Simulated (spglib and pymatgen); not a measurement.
An unreduced description of a crystal follows.

```yaml
crystal:
  lattice:
    - [-2.52496, 1.45905, 8.48307]
    - [-0.64496, -1.02117, -5.31694]
    - [-0.82315, -1.43470, 4.18672]
  atoms:
    - { symbol: B, position: [0.57199, 0.11187, 0.62451] }
    - { symbol: B, position: [0.69080, 0.73068, 0.24332] }
    - { symbol: Mo, position: [0.98607, 0.02595, 0.53859] }
    - { symbol: Ti, position: [0.27935, 0.81923, 0.33187] }
```

### Question
Reduce this cell to its standard setting and name the space group.

### Answer
Orthorhombic, point group mm2, Pearson symbol oS8; the primitive cell holds 4 atoms. Sites, in one of the equivalent choices of origin:

Space group Amm2 (No. 38); a = 3.0764 Å, b = 3.1710 Å, c = 8.4263 Å, α = 90.00°, β = 90.00°, γ = 90.00°

```
atom  site  symmetry       x       y       z
----  ----  --------  ------  ------  ------
Ti      2a       mm2  0.0000  0.0000  0.1473
B       2b       mm2  0.5000  0.5000  0.0588
B       2a       mm2  0.0000  0.0000  0.4399
Mo      2b       mm2  0.5000  0.5000  0.3540
```

The structure is the DFT-relaxed one (GGA, GGA+U or r2SCAN) of Materials Project entry mp-1217028. Worked out with spglib and pymatgen to 0.01 Å.
